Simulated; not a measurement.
# Ni/C/Ni: conductance against the thickness of the layer, part 4 of 9

How fast does the current through Ni/C/Ni fall with each added layer? Both electrodes are Ni fcc(111); the barrier is C diamond(111) (whole bilayers). In the first transport cell, after relaxation, the nearest pair of electrode and barrier is Ni–C at 1.96 Å, along the normal, at the lower face and Ni–C at 1.96 Å, along the normal, at the upper one. All share a net of side 2.524 Å, which strains the lower electrode by +1.4 % and the barrier by +0.0 %, against typed lattice constants near PBE's. The first steps treat the bulk electrodes alone.

PBE DFT, plane waves, PAW files (the session's first sound run).

So far. Step 3 (Relaxing the interfaces): The largest force component on a free atom ends at 0.0029 eV/Å. The work functions of the outer faces are 5.01 and 5.00 eV. Step 4 (T(E) of the junction): At the Fermi level the transmission is 0.11 (up) and 0.097 (down), as a zone mean for one spin on this coarse mesh. At the Fermi level the layers of this cell's barrier hold from 0.016 to 0.15 states an eV and atom. In the worse lead the potential repeats within 6.2 meV, which the program lets pass.

## 5. Conductance, atomic planes in the barrier 4, gap between the electrodes 6.47 Å

Level of this step: PBE DFT, plane waves, PAW files; ballistic transmission by layer matching between semi-infinite leads.

System of this step: Ni/C/Ni. The cell holds 24 atoms: 20 Ni and 4 C. Its edges and angles: a = 2.524 Å, b = 2.524 Å, c = 56.797 Å, α = 90.0°, β = 90.0°, γ = 120.0°. Regions: left electrode, 10 atoms (10 Ni); barrier, 4 atoms (4 C); right electrode, 10 atoms (10 Ni). Vacuum lies along c.

The conductance needs T(E) within ten thermal energies of the Fermi level, on steps under 1.5 kT, and a finer mesh (36×36), since the current can rest on few wavevectors.

input.yaml reads:

```yaml
crystal:
  lattice:
    - [2.524, 0.0, 0.0]
    - [-1.262, 2.1858481192, 0.0]
    - [0.0, 0.0, 56.7968188769]
  atoms:
    - { symbol: Ni, position: [0.0, 0.0, 0.1232463391], spin: 0.7 }
    - { symbol: Ni, position: [0.33333333, 0.66666667, 0.1587461209], spin: 0.7 }
    - { symbol: Ni, position: [0.66666667, 0.33333333, 0.1942459027], spin: 0.7 }
    - { symbol: Ni, position: [0.0, 0.0, 0.2297456845], spin: 0.7 }
    - { symbol: Ni, position: [0.33333333, 0.66666667, 0.2652454663], spin: 0.7 }
    - { symbol: Ni, position: [0.66666667, 0.33333333, 0.3007452481], spin: 0.7 }
    - { symbol: Ni, position: [0.0, 0.0, 0.3362450299], spin: 0.7 }
    - { symbol: Ni, position: [0.33333333, 0.66666667, 0.3717448117], spin: 0.7 }
    - { symbol: Ni, position: [0.66666667, 0.33333333, 0.4072445935], spin: 0.7 }
    - { symbol: Ni, position: [0.0, 0.0, 0.4430633777], spin: 0.7 }
    - { symbol: C, position: [0.0, 0.0, 0.477623442] }
    - { symbol: C, position: [0.33333333, 0.66666667, 0.4857459885] }
    - { symbol: C, position: [0.33333333, 0.66666667, 0.5137673286] }
    - { symbol: C, position: [0.66666667, 0.33333333, 0.5223770984] }
    - { symbol: Ni, position: [0.66666667, 0.33333333, 0.5569370965], spin: 0.7 }
    - { symbol: Ni, position: [0.0, 0.0, 0.5927554065], spin: 0.7 }
    - { symbol: Ni, position: [0.33333333, 0.66666667, 0.6282551883], spin: 0.7 }
    - { symbol: Ni, position: [0.66666667, 0.33333333, 0.6637549701], spin: 0.7 }
    - { symbol: Ni, position: [0.0, 0.0, 0.6992547519], spin: 0.7 }
    - { symbol: Ni, position: [0.33333333, 0.66666667, 0.7347545337], spin: 0.7 }
    - { symbol: Ni, position: [0.66666667, 0.33333333, 0.7702543155], spin: 0.7 }
    - { symbol: Ni, position: [0.0, 0.0, 0.8057540973], spin: 0.7 }
    - { symbol: Ni, position: [0.33333333, 0.66666667, 0.8412538791], spin: 0.7 }
    - { symbol: Ni, position: [0.66666667, 0.33333333, 0.8767536609], spin: 0.7 }
magnetization:
  spin_polarized: true
kpoints:
  mp_grid: { grid: [12, 12, 1] }
scf:
  occupations: { method: fermi_dirac, width: 0.1 }
  max_iter: 150
hamiltonian:
  xc: pbe
output:
  transmission:
    kmesh: [36, 36]
    e_range: [-0.26, 0.27]
    de: 0.0375
    leads: [[4, 5], [19, 20]]
```

On the command line:

```bash
> dft run input.yaml --threads 4 --pin off --max-ram 12288MiB --backend cpu --events-out ev --progress --plain --runs-dir out
```

Numbers of over 12 decimals in the logs are rounded to 6 here.

What it wrote:

```text
[...]
Crystal: 24 atoms, lattice volume = 313.353 Å³
Basis set: ecut = 420 eV, 6207 PW (Γ)
Bands: 234, of which v1, the nominal top of the filled ones, is band 188 counted from 1 (187 counted from 0)
Symmetry: 6 space group operations
[...]
k-points: 19 of 144 (time reversal used)
[...]
Starting moments: Σ|m| = 14 μB on 20 of 24 sites
[...]
SCF iter   1: F=—  HF=-117781.285668 eV  |F-HF|=—  |Δ(HF+E_count)|=         —  Δρ=6.85e-2 (↑2.89e-2 ↓6.85e-2)  dr2=6.92e1  dr2_m=3.64e0  M=16.548 μB ∫|m|=17.491 μB  β_m=0.30  ethr=3.10e-3  ⟨swp⟩=6.2  Hψ=33524  notcnv=0  defer=538
[...]
SCF iter  20: F=-117794.940461 eV  HF=-117794.940461 eV  |F-HF|=3.44e-8  |Δ(HF+E_count)|=  8.29e-10  Δρ=1.04e-6 (↑3.10e-7 ↓1.04e-6)  dr2=3.60e-8  dr2_m=4.57e-10  M=11.795 μB ∫|m|=13.573 μB  ethr=7.08e-12  ⟨swp⟩=11.8  Hψ=35032  notcnv=0
SCF 1 converged in 20 iterations: F = -117794.940461 eV  dr2 = 3.60e-8
[...]
transmission: 1093 of 10922 steps passed
transmission: 2186 of 10922 steps passed
[...]
transmission: 10922 of 10922 steps passed
SCF converged after 20 iterations
Magnetization: 11.7953 μB (193.8977 up, 182.1023 down)
Absolute magnetization: 13.5870 μB (∫|ρ↑−ρ↓|, with the PAW one-centre terms)
[...]
Per-site moments (μB) at R_I (Å): [(0.734975, 1.026196), (0.735409, 1.026196), (0.690601, 1.026196), (0.686541, 1.026196), (0.687407, 1.026196), (0.688003, 1.026196), (0.686595, 1.026196), (0.685453, 1.026196), (0.559934, 1.026196), (0.127422, 0.809697), (-0.00782249, 0.630512), (-0.00105425, 0.630512), (-0.00111751, 0.634051), (-0.00780054, 0.634051), (0.130417, 0.809695), (0.559447, 1.026196), (0.685329, 1.026196), (0.686749, 1.026196), (0.688183, 1.026196), (0.687603, 1.026196), (0.686728, 1.026196), (0.690764, 1.026196), (0.735535, 1.026196), (0.735121, 1.026196)]
Free energy (F): -117794.940461 eV
[...]
Internal energy: -117793.839102 eV  (E = F + TS)
E sigma→0 (E₀):  -117794.389781 eV
Entropy (-TS):   -1.101358 eV (-45.890 meV/atom)
Fermi energy:    12.427858 eV
[...]
--- Band table (eV; the first three rows and the last of 38) ---
  k-point 0 ↑: bands = [... 184 lower, 11.4008, 11.4008, 11.4704, 11.4704, 11.5418, 11.5418, 11.5973, 11.6240, ... 42 higher]
  k-point 1 ↑: bands = [... 184 lower, 11.3091, 11.3268, 11.3751, 11.4080, 11.4371, 11.4691, 11.5467, 11.5527, ... 42 higher]
  k-point 2 ↑: bands = [... 184 lower, 11.3557, 11.3718, 11.4360, 11.4437, 11.4688, 11.5622, 11.5863, 11.5895, ... 42 higher]
  k-point 18 ↓: bands = [... 184 lower, 12.5585, 12.5621, 12.5624, 13.2637, 13.2766, 17.1546, 17.1546, 17.1612, ... 42 higher]
--- Transmission ---
  basis      : 55 plane waves across, 43 finite elements along
  points     : 127, standing for a mesh of 36 x 36
  filling    : by the input's occupations and mesh, since the crystals that have channels conduct as metals do. If one of these is a semiconductor, that mesh has misplaced its level
[...]
filled         : 21.6 meV under the level at which it is neutral
    channels       : 6.412037e-1 up, 1.756173e0 down
    conductance    : 1.6939e15 S/m² at 300 K; may be off by some 0.0 % by where its bands' edges are placed, 1.4 % from the k-mesh, 1.6 % from the distance to neutral
    slowest decay  : 0.0182 /Å at (0.3889, 0.0833)
[...]
filled         : 21.5 meV under the level at which it is neutral
    channels       : 6.412037e-1 up, 1.765432e0 down
[...]
slowest decay  : 0.0170 /Å at (0.3889, 0.0833)
  junction   : crystal 0 to crystal 1, 15.38 to 40.03 Å
    transmission   : 3.441575e-1 up, 3.436395e-1 down
    conductance    : 4.8310e14 S/m² at 300 K (4.8500e14 on every other point, 4.8539e14 on every other energy)
    error estimate : 0.5 % from the energy spacing and 3.2 % from band edges of the leads and from resonances (wavevectors taken as independent; lower de), 2.8 % from the k-mesh, 2.4 % from the steps of its leads' Hamiltonians or their offsets (lay more layers), 0.0 % from the distance to neutral
    resistance     : 1.2168e-3 Ω µm² beyond half of each lead's own
```

Run time: 6.6 min. Hardware: 4 threads of Arm Neoverse V2, shared host; peak memory 2.9 GiB.

This step gave:

```yaml
free_energy: -117794.9405 eV
fermi_energy: 12.43 eV
magnetization: 11.80 μB
absolute_magnetization: 13.59 μB
transmission_at_the_fermi_level_spin_up: 0.3442
transmission_at_the_fermi_level_spin_down: 0.3436
potential_step_in_the_lower_lead: 5.9 meV
ballistic_conductance_of_the_lower_lead: 1.69e15 S/m²
ballistic_conductance_of_the_upper_lead: 1.69e15 S/m²
junction_conductance: 4.83e14 S/m²
error_estimates_by_source_in_the_log_s_order: 0.5, 3.2, 2.8, 2.4, 0 %
resistance_area_product_beyond_the_leads: 0.001217 Ω um²
```

Each spin. Table of transmission, zone mean by energy, zero at the Fermi level:

```
energy (eV)  transmission, up  transmission, down
     -0.260             0.324               0.335
     -0.223             0.325               0.355
     -0.185             0.326               0.336
     -0.147             0.335               0.324
     -0.110             0.346               0.330
     -0.072             0.340               0.349
     -0.035             0.342               0.346
      0.003             0.344               0.344
      0.040             0.356               0.339
      0.077             0.358               0.338
      0.115             0.349               0.334
      0.152             0.349               0.304
      0.190             0.353               0.299
      0.228             0.361               0.303
      0.265             0.385               0.293
```

Each spin. Open channels, zone mean against energy, zero at the Fermi level:

```
energy (eV)  lower lead, up  upper lead, up  lower lead, down  upper lead, down
     -0.260           0.577           0.577              1.48              1.48
     -0.223           0.600           0.600              1.50              1.50
     -0.185           0.614           0.614              1.52              1.52
     -0.147           0.633           0.633              1.53              1.53
     -0.110           0.632           0.632              1.56              1.56
     -0.072           0.632           0.632              1.71              1.71
     -0.035           0.641           0.641              1.74              1.74
      0.003           0.641           0.641              1.76              1.77
      0.040           0.660           0.660              1.81              1.81
      0.077           0.669           0.669              1.87              1.86
      0.115           0.674           0.674              1.99              1.99
      0.152           0.688           0.688              1.95              1.94
      0.190           0.692           0.692              1.67              1.67
      0.228           0.692           0.692              1.38              1.38
      0.265           0.701           0.701              1.27              1.26
```

Transmission over k1 and k2. At 0.0025 eV from the Fermi level, spin up.

Ten even steps from '0' (0.000) to '9' (0.998), each cell a mean:
```
543400000000000043360000000000000000
041122111111111223123000000000000000
001187676666677776560000000000000000
000094333445554443347300000000000000
000085333445555544334660000000000000
000066444556666665544457300000000000
000067555566778877765555651000000000
000076555667889999887665556400000000
000095445677899999999876554574000000
141094344567899975689987654445721311
741175334457899961038998765433474036
552316643456789997336999876543349115
000100275445677899989999876654459011
000000003655556788999999877655568000
000000000046555567788888776655576000
000000000001565455566777665544466000
000000000000037444445555555443458000
000000000000001663334455554433349000
000000000000000037444556666554459010
000000000000000031365544333445554112
100000000000000004222000000000001224
750000000000000008562000000000000216
```
Columns: k1 (b1) from -0.5 to 0.472; rows upwards: k2 (b2) from -0.5 to 0.472.

Transmission over k1 and k2. At 0.0025 eV from the Fermi level, spin dn.

Ten even steps from '0' (0.00) to '9' (1.01), each cell a mean:
```
011010000000000011110000000000000000
002364211100111245320000000000000000
001645345667665535654000000000000000
000316334456665543352200000000000000
000127433445666544334521000000000000
000048544456677765544476200000000000
000048655667788887766556751000000000
000148656677889999887766677300000000
000227555678999999999887655642100000
002616444578899997899998764445243000
112456333467899983159998765433456211
010154443456789998558999876543362720
000001235555678999999999987654471300
000000001576567888999999887665683100
000000000037765667788988776655684000
000000000001576555567777765554684000
000000000000025643445666655443473100
000000000000001344334456655433361200
000000000000000144555677877665562500
000000000000000015453222222212146520
000000000000000000222000000000012110
110000000000000001110000000000000001
```
Columns: k1 (b1) from -0.5 to 0.472; rows upwards: k2 (b2) from -0.5 to 0.472.

G = 4.8e14 S/m² (1/G = 0.00207 Ω µm²). The largest error estimate is 3.2 %. In the worse lead the potential repeats within 5.9 meV, which the program lets pass. By hand, Landauer's formula with T at one energy: G = (e²/h) ΣT / A = 3.874e-5 S × 0.688 / 5.517 Å² = 4.8e14 S/m², with T summed over both spins. The printed value averages T over the Fermi window and is 1.0 times this.

[end of part 4 of 9]

[Logs are printed without paths, hosts, clocks, repeated set-up lines and the standing remarks that a program may print on its own settings, such as how far it seeks lower states.]

[Hosts, paths, dates, database ids (printed as entryN), source tags and the programs' standing remarks are cut or masked in the printed files.]
